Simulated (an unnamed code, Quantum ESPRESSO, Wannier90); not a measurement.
# Ballistic channels from Wannier functions: straight chain of alternating Au and S, spacing 2.30 Å, part 2 of 5

Aim: a Wannier model and the conductance steps that follow from it, for this wire: straight chain of alternating Au and S, spacing 2.30 Å.

Quantum ESPRESSO 7.5 and Wannier90 3.1.0; plane-wave DFT, PBE, GBRV ultrasoft pseudopotentials; cross-check by the unnamed code with PAW datasets.

So far. Step 2 (SCF with pw.x): The run needed 10 iterations to bring the estimated error under 1e-07 Ry.

### 4. Neighbour list from wannier90 -pp

Level of this step: maximally localised Wannier functions and ballistic conductance; plane-wave DFT, PBE, GBRV ultrasoft pseudopotentials (Wannier90).

The .win file sets projections and windows: states in the frozen window are kept exactly, the outer window gives room to disentangle.

wan.win reads:

```
num_wann = 10
num_bands = 24
num_iter = 200
num_print_cycles = 20
conv_tol = 1e-8
conv_window = 5
guiding_centres = true
dis_num_iter = 1500
dis_conv_tol = 1e-8
dis_win_min = -14.9433
dis_win_max = 5.0567
dis_froz_max = -2.4433
search_shells = 120
fermi_energy = -3.9433

transport = true
transport_mode = bulk
one_dim_axis = z
dist_cutoff = 18.27
dist_cutoff_mode = one_dim
tran_win_min = -4.0
tran_win_max = 2.0
tran_energy_step = 0.02

bands_plot = true
bands_num_points = 96
begin kpoint_path
G 0.0 0.0 0.0 Z 0.0 0.0 0.5
end kpoint_path

begin projections
Au:s;d
S:s;p
end projections

begin unit_cell_cart
ang
  8.0000000000 0.0000000000 0.0000000000
  0.0000000000 8.0000000000 0.0000000000
  0.0000000000 0.0000000000 4.5928000000
end unit_cell_cart

begin atoms_frac
  Au 0.0000000000 0.0000000000 0.0000000000
  S  0.0000000000 0.0000000000 0.5000000000
end atoms_frac

mp_grid = 1 1 8
begin kpoints
  0.0 0.0 0.0000000000
  0.0 0.0 0.1250000000
  0.0 0.0 0.2500000000
  0.0 0.0 0.3750000000
  0.0 0.0 0.5000000000
  0.0 0.0 0.6250000000
  0.0 0.0 0.7500000000
  0.0 0.0 0.8750000000
end kpoints
```

On the command line:

```sh
$ OMP_NUM_THREADS=1 wannier90.x -pp wan > wan.pp.log
```

The log of the run:

```text
+---------------------------------------------------+
             |                                                   |
             |                   WANNIER90                       |
             |                                                   |
             +---------------------------------------------------+
             |                                                   |
             |        Welcome to the Maximally-Localized         |
             |        Generalized Wannier Functions code         |
             |                             |
             |                                                   |
             |                                                   |
             |  Wannier90 Developer Group:                       |
             |    Giovanni Pizzi    (EPFL)                       |
             |    Valerio Vitale    (Cambridge)                  |
             |    David Vanderbilt  (Rutgers University)         |
             |    Nicola Marzari    (EPFL)                       |
             |    Ivo Souza         (Universidad del Pais Vasco) |
             |    Arash A. Mostofi  (Imperial College London)    |
             |    Jonathan R. Yates (University of Oxford)       |
             |                                                   |
             |  For the full list of Wannier90 3.x authors,      |
             |  please check the code documentation and the      |
             |  README on the GitHub page of the code            |
             |                                                   |
             |                                                   |
             |  Please cite                                      |
             |                                                   |
             |  [ref] "Wannier90 as a community code:            |
             |        new features and applications",            |
             |        G. Pizzi et al., J. Phys. Cond. Matt. 32,  |
             |        165902 (2020).                             |
             |            |
             |                                                   |
             |  in any publications arising from the use of      |
             |  this code. For the method please cite            |
             |                                                   |
             |  [ref] "Maximally Localized Generalised Wannier   |
             |         Functions for Composite Energy Bands"     |
             |         N. Marzari and D. Vanderbilt              |
             |         Phys. Rev. B 56 12847 (1997)              |
             |                                                   |
             |  [ref] "Maximally Localized Wannier Functions     |
             |         for Entangled Energy Bands"               |
             |         I. Souza, N. Marzari and D. Vanderbilt    |
             |         Phys. Rev. B 65 035109 (2001)             |
             |                                                   |
             |                                                   |
             | Copyright (c) 1996-2020                           |
             |        The Wannier90 Developer Group and          |
             |        individual contributors                    |
             |                                                   |
             |      Release: 3.1.0        5th March    2020      |
             |                                                   |
             | This program is free software; you can            |
             | redistribute it and/or modify it under the terms  |
             | of the GNU General Public License as published by |
             | the Free Software Foundation; either version 2 of |
             | the License, or (at your option) any later version|
             |                                                   |
             | This program is distributed in the hope that it   |
             | will be useful, but WITHOUT ANY WARRANTY; without |
             | even the implied warranty of MERCHANTABILITY or   |
             | FITNESS FOR A PARTICULAR PURPOSE. See the GNU     |
             | General Public License for more details.          |
             |                                                   |
             | You should have received a copy of the GNU General|
             | Public License along with this program; if not,   |
             | write to the Free Software Foundation, Inc.,      |
             | 675 Mass Ave, Cambridge, MA 02139, USA.           |
             |                                                   |
             +---------------------------------------------------+
[date or host left out]
             +---------------------------------------------------+

 ******************************************************************************
 * -> Using CODATA 2006 constant values                                       *
 *    (                      *
 * -> Using Bohr value from CODATA                                            *
 ******************************************************************************

 Running in serial (with parallel executable)

                                    ------
                                    SYSTEM
                                    ------

                              Lattice Vectors (Ang)
                    a_1     8.000000   0.000000   0.000000
                    a_2     0.000000   8.000000   0.000000
                    a_3     0.000000   0.000000   4.592800

                   Unit Cell Volume:     293.93920  (Ang^3)

                        Reciprocal-Space Vectors (Ang^-1)
                    b_1     0.785398   0.000000   0.000000
                    b_2     0.000000   0.785398   0.000000
                    b_3     0.000000   0.000000   1.368051

 *----------------------------------------------------------------------------*
 |   Site       Fractional Coordinate          Cartesian Coordinate (Ang)     |
 +----------------------------------------------------------------------------+
 | Au   1   0.00000   0.00000   0.00000   |    0.00000   0.00000   0.00000    |
 | S    1   0.00000   0.00000   0.50000   |    0.00000   0.00000   2.29640    |
 *----------------------------------------------------------------------------*
                                ------------
                                K-POINT GRID
                                ------------

             Grid size =  1 x  1 x  8      Total points =    8

 *---------------------------------- MAIN ------------------------------------*
 |  Number of Wannier Functions               :                10             |
[...]
|  Write on-site energies <0n|H|0n> to file  :                 F             |
 |  Use guiding centre to control phases      :                 T             |
 |  Use phases for initial projections        :                 F             |
 |  Iterations before starting guiding centres:                 0             |
 |  Iterations between using guiding centres  :                 1             |
 *----------------------------------------------------------------------------*
 *------------------------------- DISENTANGLE --------------------------------*
 |  Using band disentanglement                :                 T             |
 |  Total number of iterations                :              1500             |
 |  Mixing ratio                              :             0.500             |
 |  Convergence tolerence                     :         1.000E-08             |
 |  Convergence window                        :                 3             |
 *----------------------------------------------------------------------------*
 *-------------------------------- PLOTTING ----------------------------------*
 |  Plotting interpolated bandstructure       :                 T             |
 |   Number of K-path sections                :                 1             |
 |   Divisions along first K-path section     :                96             |
 |   Output format                            :           gnuplot             |
 |   Output mode                              :               s-k             |
 *----------------------------------------------------------------------------*
 |   K-space path sections:                                                   |
 |    From: G       0.000  0.000  0.000     To: Z       0.000  0.000  0.500   |
 *----------------------------------------------------------------------------*
 *------------------------------- TRANSPORT ----------------------------------*
 |  Transport mode                            :              bulk             |
 |   Hamiltonian from external files          :                 F             |
 |   System extended in                       :                 z             |
 |   Centre of the unit cell to which WF are translated (fract. coords):      |
 |                                       0.000000,    0.000000,    0.000000   |
 |  Fermi energy (eV)                         :            -3.943             |
 *----------------------------------------------------------------------------*

 *---------------------------------- K-MESH ----------------------------------*
 +----------------------------------------------------------------------------+
 |                    Distance to Nearest-Neighbour Shells                    |
 |                    ------------------------------------                    |
 |          Shell             Distance (Ang^-1)          Multiplicity         |
 |          -----             -----------------          ------------         |
 |             1                   0.171006                      2            |
 |             2                   0.342013                      2            |
 |             3                   0.513019                      2            |
 |             4                   0.684026                      2            |
 |             5                   0.785398                      4            |
 |             6                   0.803799                      8            |
 |             7                   0.855032                      2            |
 |             8                   0.856635                      8            |
 |             9                   0.938104                      8            |
 |            10                   1.026038                      2            |
 |            11                   1.041509                      8            |
 |            12                   1.110721                      4            |
 |            13                   1.123808                      8            |
 |            14                   1.161004                      8            |
 |            15                   1.162185                      8            |
 |            16                   1.197045                      2            |
[...]
|           113                   2.907109                      2            |
 |           114                   2.910881                      8            |
 |           115                   2.911352                      8            |
 |           116                   2.913236                     16            |
 |           117                   2.921849                     16            |
 |           118                   2.952957                      8            |
 |           119                   2.958062                     16            |
 |           120                   2.969161                     16            |
 +----------------------------------------------------------------------------+
 | The b-vectors are chosen automatically                                     |
 | The following shells are used:   1,  5                                     |
 +----------------------------------------------------------------------------+
 |                        Shell   # Nearest-Neighbours                        |
 |                        -----   --------------------                        |
 |                          1               2                                 |
 |                          5               4                                 |
 +----------------------------------------------------------------------------+
 | Completeness relation is fully satisfied [Eq. (B1), PRB 56, 12847 (1997)]  |
 +----------------------------------------------------------------------------+
 |                  b_k Vectors (Ang^-1) and Weights (Ang^2)                  |
 |                  ----------------------------------------                  |
 |            No.         b_k(x)      b_k(y)      b_k(z)        w_b           |
 |            ---        --------------------------------     --------        |
 |             1         0.000000    0.000000    0.171006    17.098000        |
 |             2         0.000000    0.000000   -0.171006    17.098000        |
 |             3         0.785398    0.000000    0.000000     0.810569        |
 |             4         0.000000    0.785398    0.000000     0.810569        |
 |             5         0.000000   -0.785398    0.000000     0.810569        |
 |             6        -0.785398    0.000000    0.000000     0.810569        |
 +----------------------------------------------------------------------------+
 |                           b_k Directions (Ang^-1)                          |
 |                           -----------------------                          |
 |            No.           x           y           z                         |
 |            ---        --------------------------------                     |
 |             1         0.000000    0.000000    0.171006                     |
 |             2         0.785398    0.000000    0.000000                     |
 |             3         0.000000    0.785398    0.000000                     |
 +----------------------------------------------------------------------------+

 *============================================================================*

 Starting a new Wannier90 calculation ...

 Exiting... wan.nnkp written.
```

Hardware: 1 MPI rank of Arm Neoverse V2, shared host.

### 5. Overlaps and projections

pw2wannier90.x computes the overlaps between neighbouring k-points and the projections.

wan.p2w.in reads:

```
&inputpp
  prefix = 'nscf'
  outdir = './out'
  seedname = 'wan'
  write_mmn = .true.
  write_amn = .true.
  write_unk = .false.
/
```

On the command line:

```sh
$ OMP_NUM_THREADS=1 mpirun -n 2 pw2wannier90.x -in wan.p2w.in > wan.p2w.out
```

The log of the run:

```text
[banner, memory and clock lines left out]
Program PW2WANNIER v.7.5 starts

          URL

     Reading nscf_save data

     ./out/nscf.save/

     IMPORTANT: XC functional enforced from input :
     Exchange-correlation= PBE
                           (   1   4   3   4   0   0   0)
     Any further DFT definition will be discarded
     Please, verify this is what you really want

     Check: negative core charge=   -0.000001

     negative rho (up, down):  8.595E-05 0.000E+00
     Reading collected, re-writing distributed wavefunctions

      Spin CASE ( default = unpolarized )

  Wannier mode is: standalone

  -----------------
  *** Reading nnkp
  -----------------

  Checking info from wannier.nnkp file

  - Real lattice is ok
  - Reciprocal lattice is ok
  - K-points are ok
  - Number of wannier functions is ok ( 10)
  - All guiding functions are given

  Projections:
    0.000000    0.000000    0.000000  0  1  1    1.000000
    0.000000    0.000000    0.000000  2  1  1    1.000000
    0.000000    0.000000    0.000000  2  2  1    1.000000
    0.000000    0.000000    0.000000  2  3  1    1.000000
    0.000000    0.000000    0.000000  2  4  1    1.000000
    0.000000    0.000000    0.000000  2  5  1    1.000000
    0.000000    0.000000    0.287050  0  1  1    1.000000
    0.000000    0.000000    0.287050  1  1  1    1.000000
    0.000000    0.000000    0.287050  1  2  1    1.000000
    0.000000    0.000000    0.287050  1  3  1    1.000000

  Reading data about k-point neighbours

  All neighbours are found

  Opening pp-files

  *** Compute  A projections

  Number of local k points =        8
       1       2       3       4       5       6       7       8
  AMN calculated

  ---------------
  *** Compute  M
  ---------------

  Number of local k points =        8
       1       2       3       4       5       6       7       8
  MMN calculated

  *** Orbital terms are not computed

  *** SHC terms are not computed

  ----------------
  *** Write bands
  ----------------

  *** Plot info is not printed

  *** Parity info is not printed

  ------------
  *** Stop pp
  ------------

     Internal routines:
```

(Continued in part 3 of 5.)

[Logs are printed without paths, hosts, clocks, repeated set-up lines and the standing remarks that a program may print on its own settings, such as how far it seeks lower states.]

[Hosts, paths, dates, database ids (printed as entryN), source tags and the programs' standing remarks are cut or masked in the printed files.]

[Maps of the electrostatic potential energy from the unnamed code leave out the sawtooth potential of an applied field or a dipole correction, so their vacuum need not be flat; planar profiles and work functions include it.]
